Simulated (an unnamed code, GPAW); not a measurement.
# InCo3P (model structure): optical spectrum from first principles

Aim: the dielectric function of InCo3P (model structure), and the optical constants that follow from it. The structure is a model built here, which may or may not match a known phase. It was built so: All N replaced by P in the Pm-3m structure of InCo3N. The cell is first relaxed with the unnamed code.

Calculated with GPAW 26.7.0; DFT, PBE, plane-wave PAW (GPAW data sets), scalar-relativistic, RPA, optical limit.

## Step 1: The starting structure

The structure is cubic, space group Pm-3m (No. 221). The conventional cell has a = 4.037 Å, b = 4.037 Å, c = 4.037 Å, α = 90.00°, β = 90.00°, γ = 90.00°. Nearest to In lie 12 Co at 2.85 Å. Nearest to Co lie 2 P at 2.02 Å and 4 In at 2.85 Å and 8 Co at 2.85 Å. Nearest to P lie 6 Co at 2.02 Å. All N replaced by P in the Pm-3m structure of InCo3N. Farther neighbours are not listed.

Structure file:

```cif
data_structure
_symmetry_space_group_name_H-M 'P 1'
_symmetry_Int_Tables_number 1
_cell_length_a 4.0369
_cell_length_b 4.0369
_cell_length_c 4.0369
_cell_angle_alpha 90.000
_cell_angle_beta 90.000
_cell_angle_gamma 90.000
_cell_volume 65.79
loop_
_atom_site_label
_atom_site_type_symbol
_atom_site_fract_x
_atom_site_fract_y
_atom_site_fract_z
_atom_site_occupancy
In1 In 0.00000 0.00000 0.00000 1
Co2 Co 0.00000 0.50000 0.50000 1
Co3 Co 0.50000 0.00000 0.50000 1
Co4 Co 0.50000 0.50000 0.00000 1
P5 P 0.50000 0.50000 0.50000 1
```

## Step 2: Relaxation

The structure was built or cut out here, so it is relaxed before any spectrum is computed.

This step: DFT, PBE, plane-wave PAW, default files, scalar-relativistic, relaxation (unnamed code).

The input, input.yaml:

```yaml
crystal:
  lattice:
    - [4.03691203, 0.0, 0.0]
    - [0.0, 4.03691203, 0.0]
    - [0.0, 0.0, 4.03691203]
  atoms:
    - { symbol: In, position: [0.0, 0.0, 0.0] }
    - { symbol: Co, position: [0.0, 0.5, 0.5], spin: 2.0 }
    - { symbol: Co, position: [0.5, 0.0, 0.5], spin: 2.0 }
    - { symbol: Co, position: [0.5, 0.5, 0.0], spin: 2.0 }
    - { symbol: P, position: [0.5, 0.5, 0.5] }
magnetization:
  spin_polarized: true
kpoints:
  mp_grid: { grid: [6, 6, 6] }
scf:
  occupations: { method: fermi_dirac, width: 0.05 }
hamiltonian:
  xc: pbe
output:
  forces: true
  stress: true
relax:
  f_tol: 0.02
  max_steps: 50
  cell: {}
```

The run is started by

```console
$ dft run input.yaml --threads 1 --pin off --max-ram 4096MiB --backend cpu --events-out ev --progress --plain --runs-dir out
```

Numbers of over 12 decimals in the logs are rounded to 6 here.

The program printed:

```text
Engine: dft, aarch64-unknown-linux-gnu
Pseudopotentials: kind: paw
Pseudopotential: In, paw, valence charge 13, recommended cutoff 420 eV (normal), In.paw
Pseudopotential: Co, paw, valence charge 17, recommended cutoff 420 eV (normal), Co.paw
Pseudopotential: P, paw, valence charge 5, recommended cutoff 420 eV (normal), P.paw
Functional definition: PBE
  parameter kappa = 0.804
  parameter beta = 0.066725
  exchange = pbe_x(kappa = kappa, mu = beta*pi^2/3)
  correlation = pbe_c(beta = beta)
Crystal: 5 atoms, lattice volume = 65.788 Å³
Basis set: ecut = 420 eV, 1309 PW (Γ), exchange–correlation on 54×54×54 points (8 copies of the dense FFT grid, shifted against one another)
Bands: 45, of which v1, the nominal top of the filled ones, is band 35 counted from 1 (34 counted from 0)
Symmetry: 48 space group operations
Space group: Pm-3m (ITA 221), of the structure as read, at distance tolerance 4.0e-5 Å
Magnetic group: BNS 221.92 (UNI 1594), of the structure as read, at distance tolerance 4.0e-5 Å
k-points: 20 of 216
Non-local potential: In, projectors of the file, l = 0: 2, l = 1: 2, l = 2: 2, l = 3: 2
Non-local potential: Co, projectors of the file, l = 0: 3, l = 1: 2, l = 2: 3, l = 3: 1
Non-local potential: P, projectors of the file, l = 0: 2, l = 1: 2, l = 2: 2
PAW form: soft (Blöchl's): semilocal exchange-correlation on the pseudo side does not see the compensation charge
PAW one-centre angular grid: In, 590 points (default); XC on 64 Gauss nodes
PAW one-centre angular grid: Co, 590 points (default); XC on 64 Gauss nodes
PAW one-centre angular grid: P, 110 points (default); XC on 64 Gauss nodes
Initial density: superposition of atomic densities (chi_scale 0.1, normalization cell)
Starting moments: Σ|m| = 6 μB on 3 of 5 sites
Initial wavefunctions: pseudopotential atomic-orbital guess
Functional: x = pbe(κ = 0.804, μ = 0.219515), c = pbe(β = 0.066725)
SCF iter   1: F=—  HF=-21726.101012 eV  |F-HF|=—  |Δ(HF+E_count)|=         —  Δρ=5.21e-2 (↑5.21e-2 ↓3.20e-2)  dr2=4.04e0  dr2_m=4.48e-1  M=4.291 μB ∫|m|=5.035 μB  β_m=0.30  ethr=3.10e-3  ⟨swp⟩=7.9  Hψ=7656  notcnv=0  defer=1
Mixer restart at iter 1: flushing history
preconditioner: auto → Kerker (q_TF=auto, 2.750 Å⁻¹)  [metal: Δε(μ)=0.010 eV  Ē_g=10.114 eV  σ=0.050 eV  W_gap=0.05  n_scr=26 (ndim 8)  ℏωp=30.7 eV  f_vac=0.000  D(μ)=7.04/eV (n_scr^D=80)]
spin=Collinear: Kerker preconditioning applied to the charge; magnetization (m = ρ↑ − ρ↓) channel mixes plain (no charge-response kernel on spin).
SCF iter   2: F=—  HF=-21726.574552 eV  |F-HF|=—  |Δ(HF+E_count)|=   4.74e-1  Δρ=3.94e-2 (↑2.77e-2 ↓3.94e-2)  dr2=2.39e0  dr2_m=4.65e-1  M=4.010 μB ∫|m|=4.733 μB  β_m=0.50  ethr=3.10e-3  ⟨swp⟩=2.1  Hψ=2413  notcnv=0  defer=103
SCF iter   3: F=—  HF=-21729.218511 eV  |F-HF|=—  |Δ(HF+E_count)|=    2.64e0  Δρ=4.36e-2 (↑1.93e-2 ↓4.36e-2)  dr2=1.72e0  dr2_m=4.77e-1  M=3.670 μB ∫|m|=4.307 μB  β_m=0.24  ethr=3.10e-3  ⟨swp⟩=2.1  Hψ=2097  notcnv=0  defer=106
SCF iter   4: F=—  HF=-21730.343688 eV  |F-HF|=—  |Δ(HF+E_count)|=    1.13e0  Δρ=3.57e-2 (↑2.39e-2 ↓3.57e-2)  dr2=8.87e-1  dr2_m=4.68e-1  M=3.252 μB ∫|m|=3.858 μB  β_m=0.19  ethr=2.50e-3  ⟨swp⟩=2.0  Hψ=2365  notcnv=0  defer=115
SCF iter   5: F=—  HF=-21731.204997 eV  |F-HF|=—  |Δ(HF+E_count)|=   8.61e-1  Δρ=2.89e-2 (↑2.89e-2 ↓1.60e-2)  dr2=3.44e-1  dr2_m=2.58e-1  M=2.873 μB ∫|m|=3.384 μB  β_m=0.68  ethr=1.29e-3  ⟨swp⟩=2.6  Hψ=2655  notcnv=0  defer=115
SCF iter   6: F=—  HF=-21731.434275 eV  |F-HF|=—  |Δ(HF+E_count)|=   2.29e-1  Δρ=9.99e-3 (↑7.45e-3 ↓9.99e-3)  dr2=5.96e-3  dr2_m=3.97e-2  M=1.977 μB ∫|m|=2.294 μB  β_m=0.84  ethr=4.99e-4  ⟨swp⟩=3.0  Hψ=3199  notcnv=0  defer=112
SCF iter   7: F=—  HF=-21731.478867 eV  |F-HF|=—  |Δ(HF+E_count)|=         —  Δρ=1.23e-2 (↑1.11e-2 ↓1.23e-2)  dr2=2.89e-3  dr2_m=8.06e-2  M=1.587 μB ∫|m|=1.823 μB  β_m=0.84  ethr=8.63e-6  ⟨swp⟩=2.1  Hψ=3556  notcnv=0  defer=114
Mixer restart at iter 7: flushing history
SCF iter   8: F=—  HF=-21731.478553 eV  |F-HF|=—  |Δ(HF+E_count)|=   3.14e-4  Δρ=6.19e-3 (↑2.73e-3 ↓6.19e-3)  dr2=4.93e-3  dr2_m=1.17e-2  M=1.544 μB ∫|m|=1.748 μB  β_m=0.92  ethr=4.18e-6  ⟨swp⟩=2.0  Hψ=3315  notcnv=0  defer=114
SCF iter   9: F=—  HF=-21731.483290 eV  |F-HF|=—  |Δ(HF+E_count)|=   4.74e-3  Δρ=4.23e-3 (↑4.23e-3 ↓3.68e-3)  dr2=1.97e-2  dr2_m=6.02e-5  M=1.520 μB ∫|m|=1.701 μB  β_m=0.64  ethr=4.18e-6  ⟨swp⟩=2.6  Hψ=3572  notcnv=0  defer=114
SCF iter  10: F=—  HF=-21731.478477 eV  |F-HF|=—  |Δ(HF+E_count)|=   4.81e-3  Δρ=4.06e-4 (↑2.00e-4 ↓4.06e-4)  dr2=1.74e-4  dr2_m=2.38e-5  M=1.516 μB ∫|m|=1.697 μB  β_m=0.75  ethr=4.18e-6  ⟨swp⟩=2.1  Hψ=3695  notcnv=0  defer=114
SCF iter  11: F=—  HF=-21731.478482 eV  |F-HF|=—  |Δ(HF+E_count)|=   5.27e-6  Δρ=3.68e-4 (↑2.99e-4 ↓3.68e-4)  dr2=1.46e-4  dr2_m=1.18e-6  M=1.516 μB ∫|m|=1.695 μB  β_m=0.88  ethr=2.52e-7  ⟨swp⟩=2.0  Hψ=2542  notcnv=0  defer=114
SCF iter  12: F=—  HF=-21731.478491 eV  |F-HF|=—  |Δ(HF+E_count)|=   8.41e-6  Δρ=1.90e-4 (↑1.85e-4 ↓1.90e-4)  dr2=4.70e-5  dr2_m=8.23e-8  M=1.517 μB ∫|m|=1.695 μB  β_m=0.86  ethr=2.11e-7  ⟨swp⟩=1.4  Hψ=1829  notcnv=0  defer=114
SCF iter  13: F=—  HF=-21731.478568 eV  |F-HF|=—  |Δ(HF+E_count)|=   7.75e-5  Δρ=3.82e-5 (↑3.82e-5 ↓2.29e-5)  dr2=8.18e-7  dr2_m=1.35e-7  M=1.517 μB ∫|m|=1.695 μB  β_m=0.93  ethr=6.81e-8  ⟨swp⟩=2.0  Hψ=2256  notcnv=0  defer=114
SCF iter  14: F=—  HF=-21731.478568 eV  |F-HF|=—  |Δ(HF+E_count)|=   1.67e-7  Δρ=9.30e-6 (↑3.57e-6 ↓9.30e-6)  dr2=7.84e-8  dr2_m=6.32e-9  M=1.517 μB ∫|m|=1.695 μB  β_m=0.97  ethr=1.19e-9  ⟨swp⟩=2.0  Hψ=3208  notcnv=0  defer=114
SCF iter  15: F=-21731.478568 eV  HF=-21731.478568 eV  |F-HF|=1.21e-9  |Δ(HF+E_count)|=   8.16e-9  Δρ=1.03e-6 (↑8.76e-7 ↓1.03e-6)  dr2=2.31e-9  dr2_m=2.81e-11  M=1.517 μB ∫|m|=1.695 μB  ethr=1.14e-10  ⟨swp⟩=2.8  Hψ=5790  notcnv=0
SCF 1 converged in 15 iterations: F = -21731.478568 eV  dr2 = 2.31e-9
  greatest PAW one-centre occupation: 1.001 electrons in one spin orbital (limit 2), on the Co atom at site 1 (counted from 0), in its partial waves of l = 1
relax step   1: F+E_penalty+E_count = -21731.47856790 eV  Δ(F+E_penalty+E_count) = +0.000e0 eV  max|allowed force component| = 1.475e-28 eV/Å  Δτ_max = 0.0000 Å  P = +14.006 GPa  Ω = 65.788 Å³  (15 SCF iters, dr2 threshold 1.00e-7 eV, accepted)
Crystal: 5 atoms, lattice volume = 70.824 Å³
Basis set: ecut = 420 eV, 1357 PW (Γ), exchange–correlation on 54×54×54 points (8 copies of the dense FFT grid, shifted against one another)
Initial density: handed on by an earlier stage of this run
[...]
SCF iter  11: F=-21731.704094 eV  HF=-21731.704094 eV  |F-HF|=1.89e-8  |Δ(HF+E_count)|=   8.84e-8  Δρ=5.16e-6 (↑2.05e-6 ↓5.16e-6)  dr2=2.40e-8  dr2_m=6.53e-9  M=1.870 μB ∫|m|=2.112 μB  ethr=1.64e-10  ⟨swp⟩=2.4  Hψ=5686  notcnv=0
SCF 3 converged in 11 iterations: F = -21731.704094 eV  dr2 = 2.40e-8
relax step   3: F+E_penalty+E_count = -21731.70409443 eV  Δ(F+E_penalty+E_count) = -2.542e-3 eV  max|allowed force component| = 2.474e-28 eV/Å  Δτ_max = 0.0000 Å  P = +0.272 GPa  Ω = 71.409 Å³  energy of the carried Pulay correction = -4.003e-3 eV  (11 SCF iters, dr2 threshold 5.00e-7 eV, accepted)
[...]
relax step   4: F+E_penalty+E_count = -21731.70412224 eV  Δ(F+E_penalty+E_count) = -2.781e-5 eV  max|allowed force component| = 2.594e-28 eV/Å  Δτ_max = 0.0000 Å  P = +0.006 GPa  Ω = 71.561 Å³  energy of the carried Pulay correction = -4.107e-3 eV  (10 SCF iters, dr2 threshold 1.86e-7 eV, accepted)
[...]
relax step   5: F+E_penalty+E_count = -21731.71028558 eV  Δ(F+E_penalty+E_count) = -6.163e-3 eV  max|allowed force component| = 2.474e-28 eV/Å  Δτ_max = 0.0000 Å  P = +0.174 GPa  Ω = 71.561 Å³  stress off target by 1.74e-1 GPa  SCF on the basis re-selected at this cell (its energy is not comparable with the rows above)  (15 SCF iters)
[...]
relax step   6: F+E_penalty+E_count = -21731.71027646 eV  Δ(F+E_penalty+E_count) = +9.116e-6 eV  max|allowed force component| = 3.927e-28 eV/Å  Δτ_max = 0.0000 Å  P = +0.011 GPa  Ω = 71.661 Å³  energy of the carried Pulay correction = -6.650e-5 eV  (11 SCF iters, dr2 threshold 7.58e-8 eV, accepted)
iter 1 solved again at ethr=2.05e-7 eV; its pass at ethr=3.10e-3 eV (dr2=1.41e-4 eV) is discarded
SCF iter   1: F=—  HF=-21731.710403 eV  |F-HF|=—  |Δ(HF+E_count)|=         —  Δρ=1.34e-5 (↑5.91e-6 ↓1.34e-5)  dr2=6.05e-8  dr2_m=1.68e-8  M=1.921 μB ∫|m|=2.166 μB  β_m=0.65  ethr=2.05e-7  ⟨swp⟩=4.1  Hψ=12677  notcnv=0
eigensolver tolerance schedule: the retry pair's looser diagonalisation over-reported the residual by 2332.58 of it (diagonalisation noise at 0.18 of the residual, at the tolerance the schedule requests for it); recorded, not acted on — ethr = c·dr2/N_el stays at c = 1.0e-1
preconditioner: auto → Kerker (q_TF=auto, 2.233 Å⁻¹)  [metal: Δε(μ)=0.029 eV  Ē_g=10.098 eV  σ=0.050 eV  W_gap=0.14  n_scr=18 (ndim 8)  ℏωp=29.4 eV  f_vac=0.000  D(μ)=4.95/eV (n_scr^D=56)]
spin=Collinear: Kerker preconditioning applied to the charge; magnetization (m = ρ↑ − ρ↓) channel mixes plain (no charge-response kernel on spin).
SCF iter   2: F=—  HF=-21731.710407 eV  |F-HF|=—  |Δ(HF+E_count)|=   4.00e-6  Δρ=4.96e-6 (↑2.95e-6 ↓4.96e-6)  dr2=2.01e-9  dr2_m=8.58e-9  M=1.921 μB ∫|m|=2.166 μB  β_m=0.65  ethr=8.77e-11  ⟨swp⟩=3.0  Hψ=3720  notcnv=0
SCF iter   3: F=—  HF=-21731.710407 eV  |F-HF|=—  |Δ(HF+E_count)|=   3.53e-9  Δρ=1.08e-6 (↑4.62e-7 ↓1.08e-6)  dr2=6.36e-10  dr2_m=7.31e-11  M=1.921 μB ∫|m|=2.166 μB  β_m=0.62  ethr=2.91e-12  ⟨swp⟩=2.6  Hψ=3274  notcnv=0
SCF iter   4: F=—  HF=-21731.710407 eV  |F-HF|=—  |Δ(HF+E_count)|=  3.75e-10  Δρ=1.31e-6 (↑1.31e-6 ↓9.15e-7)  dr2=2.28e-9  dr2_m=2.80e-11  M=1.921 μB ∫|m|=2.166 μB  β_m=0.62  ethr=1.00e-12  ⟨swp⟩=2.3  Hψ=3265  notcnv=0
SCF iter   5: F=—  HF=-21731.710407 eV  |F-HF|=—  |Δ(HF+E_count)|=   1.38e-9  Δρ=6.53e-7 (↑2.14e-7 ↓6.53e-7)  dr2=4.50e-10  dr2_m=7.05e-11  M=1.921 μB ∫|m|=2.166 μB  β_m=0.81  ethr=1.00e-12  ⟨swp⟩=2.0  Hψ=3232  notcnv=0
SCF iter   6: F=—  HF=-21731.710407 eV  |F-HF|=—  |Δ(HF+E_count)|=  7.79e-10  Δρ=9.33e-7 (↑1.34e-7 ↓9.33e-7)  dr2=5.56e-10  dr2_m=1.40e-10  M=1.921 μB ∫|m|=2.166 μB  β_m=0.91  ethr=1.00e-12  ⟨swp⟩=1.3  Hψ=1853  notcnv=0
SCF iter   7: F=—  HF=-21731.710407 eV  |F-HF|=—  |Δ(HF+E_count)|=  4.11e-10  Δρ=7.00e-7 (↑1.12e-7 ↓7.00e-7)  dr2=3.25e-10  dr2_m=6.67e-11  M=1.921 μB ∫|m|=2.166 μB  β_m=0.95  ethr=1.00e-12  ⟨swp⟩=1.6  Hψ=2071  notcnv=0
SCF iter   8: F=—  HF=-21731.710407 eV  |F-HF|=—  |Δ(HF+E_count)|=  4.87e-10  Δρ=1.94e-7 (↑4.05e-8 ↓1.94e-7)  dr2=2.25e-11  dr2_m=4.70e-12  M=1.921 μB ∫|m|=2.166 μB  β_m=0.98  ethr=1.00e-12  ⟨swp⟩=2.0  Hψ=2485  notcnv=0
SCF iter   9: F=-21731.710407 eV  HF=-21731.710407 eV  |F-HF|=3.64e-12  |Δ(HF+E_count)|=  3.27e-11  Δρ=2.74e-8 (↑2.74e-8 ↓2.19e-8)  dr2=1.04e-12  dr2_m=1.99e-14  M=1.920 μB ∫|m|=2.166 μB  ethr=1.00e-12  ⟨swp⟩=3.3  Hψ=5962  notcnv=0
SCF 7 converged in 9 iterations: F = -21731.710407 eV  dr2 = 1.04e-12
  greatest PAW one-centre occupation: 1.002 electrons in one spin orbital (limit 2), on the Co atom at site 2 (counted from 0), in its partial waves of l = 1
relax step   7: F+E_penalty+E_count = -21731.71040659 eV  Δ(F+E_penalty+E_count) = -1.301e-4 eV  max|allowed force component| = 1.395e-28 eV/Å  Δτ_max = 0.0000 Å  P = +0.009 GPa  Ω = 71.661 Å³  stress off target by 8.73e-3 GPa  SCF on the basis re-selected at this cell (its energy is not comparable with the rows above)  (9 SCF iters)
basis re-selected at this cell: Δ(F+E_penalty+E_count) = -1.301e-4 eV, ΔP = -0.002 GPa vs the last step (what re-selecting the basis moved, of the pressure what is left beyond the Pulay correction that the steps carried, after the strain that the cell walked since its last selection, with what the two solves' SCF thresholds leave and, on support functions, any second-order correction that the steps lacked; it is no m [...]
SCF converged after 9 iterations
Magnetization: 1.9205 μB (35.4602 up, 33.5398 down)
Absolute magnetization: 2.1659 μB (∫|ρ↑−ρ↓|, with the PAW one-centre terms)
Spin contamination: 0.0377 ħ² per cell (⟨S²⟩ above its minimum at these occupations)
Per-site moments (μB) at R_I (Å): [(-0.020882, 1.211538), (0.648723, 0.856687), (0.648723, 0.856687), (0.648723, 0.856687), (-0.00466179, 0.856687)]
Free energy (F): -21731.710407 eV
Harris-Foulkes:  -21731.710407 eV  (|F-HF|=3.64e-12)
Internal energy: -21731.671213 eV  (E = F + TS)
E sigma→0 (E₀):  -21731.690810 eV
Entropy (-TS):   -0.039194 eV (-7.839 meV/atom)
Fermi energy:    14.347790 eV
--- Per-component energies (eV) ---
  E_band       = -877.807703
  E_kinetic    = 1683.001520
  E_local      = -11409.818544  (includes V_loc(G=0)·N_el)
  E_nonlocal   = 1786.302332
  E_hartree    = 4821.111226
  E_xc         = -752.909114
  E_vxc        = -774.601454  (∫ρ·V_xc dr)
  E_paw        = -9285.949110  (= ΣΔE_a)
  E_vpaw       = -1804.914415  (= ΣTr[D̂ρ^β])
  E_aug_tail   = 0.000279  (compensation charges beyond the density's cutoff)
  E_ewald      = -8573.409801
  E_smearing   = -0.039194  (= −TS)
  E_closure    = 0.000000  (closes the sum)
  Σ components = -21731.710407   (vs F -21731.710407, Δ=0.00e0)
--- Forces (eV/Å), atoms counted from 1 ---
  atom   1  In     0.00000000    -0.00000000     0.00000000
  atom   2  Co     0.00000000    -0.00000000     0.00000000
  atom   3  Co    -0.00000000    -0.00000000    -0.00000000
  atom   4  Co     0.00000000     0.00000000    -0.00000000
  atom   5  P      0.00000000     0.00000000     0.00000000
  max |Σ_I F_I| component: 1.44e-28 eV/Å
--- Stress (GPa, compression-positive) ---
        0.008726      -0.000000      -0.000000
       -0.000000       0.008726       0.000000
       -0.000000       0.000000       0.008726
  P = ⅓ Tr σ = 0.0087 GPa (0.087 kbar)
--- Relaxed structure (5 steps of the walk, 5 accepted, 2 SCFs on fresh bases) ---
  F+E_penalty+E_count = -21731.71040659 eV   max|allowed force component| = 1.395e-28 eV/Å   (the final SCF, on the basis selected at the relaxed cell)
  cell:  # Å, volume = 71.6612 Å³
    - [4.153633, 0, 0]
    - [0, 4.153633, 0]
    - [0, 0.0, 4.153633]
  atoms:
    - { symbol: In, position: [0, 0, 0] }
    - { symbol: Co, position: [0, 0.500000, 0.500000] }
    - { symbol: Co, position: [0.500000, 0, 0.500000] }
    - { symbol: Co, position: [0.500000, 0.500000, 0] }
    - { symbol: P, position: [0.500000, 0.500000, 0.500000] }
```

It took 69 s on 1 thread of Arm Neoverse V1, shared host; peak memory 0.41 GiB.

Relaxation path:

```
step  energy less that of the first step (eV)  largest force component (eV/Å)  pressure (GPa)  volume (Å³)
   1                                   0.0000                          0.0000           14.01        65.79
   2                                  -0.2230                          0.0000            1.36        70.82
   3                                  -0.2255                          0.0000            0.27        71.41
   4                                  -0.2256                          0.0000            0.01        71.56
  5*                                  -0.2317                          0.0000            0.17        71.56
   6                                  -0.2317                          0.0000            0.01        71.66
  7*                                  -0.2318                          0.0000            0.01        71.66
```

Relaxation steps marked * repeat the geometry before them on a plane-wave basis chosen anew for their cell, so energy and pressure can jump there.

The run keeps the 48 symmetry operations that it works with, so distortions that break them were not tested.

```
conventional cell, symmetrised  before  after  change
                         a (Å)   4.037  4.154  +2.9 %
                         b (Å)   4.037  4.154  +2.9 %
                         c (Å)   4.037  4.154  +2.9 %
              volume (Å³/atom)   13.16  14.33  +8.9 %
```

The relaxed structure:

```
In Co P
1.0
     4.15363    0.00000    0.00000
     0.00000    4.15363    0.00000
     0.00000    0.00000    4.15363
In Co P
1 3 1
Direct
  0.00000 0.00000 0.00000
  0.00000 0.50000 0.50000
  0.50000 0.00000 0.50000
  0.50000 0.50000 0.00000
  0.50000 0.50000 0.50000
```

The relaxation ends with a pressure of 0.01 GPa.

[end of part 1 of 3]

[Machine, clock and banner lines and Python warnings are left out of the logs.]

[Logs are printed without paths, hosts, clocks, repeated set-up lines and the standing remarks that a program may print on its own settings, such as how far it seeks lower states.]

[Hosts, paths, dates, database ids (printed as entryN), source tags and the programs' standing remarks are cut or masked in the printed files.]
